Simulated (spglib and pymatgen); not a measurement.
Simulated powder pattern, Fe Kα, λ = 1.93735 Å (kinematic, ideal powder, no thermal factors, no anomalous dispersion; the 14 strongest lines at most, above 1 %, up to 2θ = 90°):

| 2θ (°) | I/Imax (%) |
|---|---|
| 13.25 | 100 |
| 21.17 | 36 |
| 24.09 | 13 |
| 31.50 | 17 |
| 32.01 | 16 |
| 33.22 | 28 |
| 37.66 | 14 |
| 37.90 | 11 |
| 40.11 | 36 |
| 41.34 | 31 |
| 43.11 | 11 |
| 43.50 | 10 |
| 49.34 | 26 |
| 52.34 | 22 |

**Question.** To which candidate does the pattern belong?
A. KNd2CuS4, Cmcm (No. 63), a = 4.0732 Å, b = 13.9333 Å, c = 14.0388 Å, α = β = γ = 90.00°
B. KTbGeS4, P2₁ (No. 4), a = 6.5590 Å, b = 6.7327 Å, c = 8.7829 Å, α = γ = 90.00°, β = 107.29°
C. KEuGeS4, P2₁ (No. 4), a = 6.7772 Å, b = 6.6744 Å, c = 8.9059 Å, α = γ = 90.00°, β = 107.73°
D. KNdGeS4, P2₁ (No. 4), a = 6.6696 Å, b = 6.7769 Å, c = 8.7910 Å, α = γ = 90.00°, β = 107.24°

**Answer.** D, KNdGeS4, P2₁ (No. 4), a = 6.6696 Å, b = 6.7769 Å, c = 8.7910 Å, α = γ = 90.00°, β = 107.24°

Other candidates: KEuGeS4, DFT-relaxed, Materials Project mp-21903; KTbGeS4, DFT-relaxed, Materials Project mp-12011; KNd2CuS4, DFT-relaxed, Materials Project mp-11603.

Structure: Materials Project mp-861866, relaxed with DFT. Worked out with spglib and pymatgen to 0.01 Å.
